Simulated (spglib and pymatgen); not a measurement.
# K₃Cu₃P₂ in R-3m

Space group R-3m, hexagonal axes (No. 166); a = 5.658 Å, b = 5.658 Å, c = 19.986 Å, α = 90.00°, β = 90.00°, γ = 120.00°

```tsv
atom	site	symmetry	x	y	z
K	6c	3m	0.0000	0.0000	0.0919
K	3b	-3m	0.0000	0.0000	0.5000
Cu	9e	.2/m	0.0000	0.5000	0.0000
P	6c	3m	0.0000	0.0000	0.2570
```

Problem. Describe the stacking of atomic layers parallel to (001) and the surface mesh of an ideal cut.

Solution. Surface mesh 5.658 Å × 5.658 Å, angle 120.0°, area 27.73 Å². The stacking repeats (up to a lateral shift) every 6.662 Å. Layers (atoms within 0.1 Å grouped), per mesh:

```json
[
 {"layer": "1", "height (Å)": "0.00", "atoms": "Cu3", "gap to next (Å)": "1.53"},
 {"layer": "2", "height (Å)": "1.53", "atoms": "P", "gap to next (Å)": "0.31"},
 {"layer": "3", "height (Å)": "1.84", "atoms": "K", "gap to next (Å)": "1.50"},
 {"layer": "4", "height (Å)": "3.33", "atoms": "K", "gap to next (Å)": "1.50"},
 {"layer": "5", "height (Å)": "4.83", "atoms": "K", "gap to next (Å)": "0.31"},
 {"layer": "6", "height (Å)": "5.14", "atoms": "P", "gap to next (Å)": "1.53"}
]
```

Structure: Materials Project mp-7439, relaxed with DFT. By spglib and pymatgen, symprec 0.01 Å.
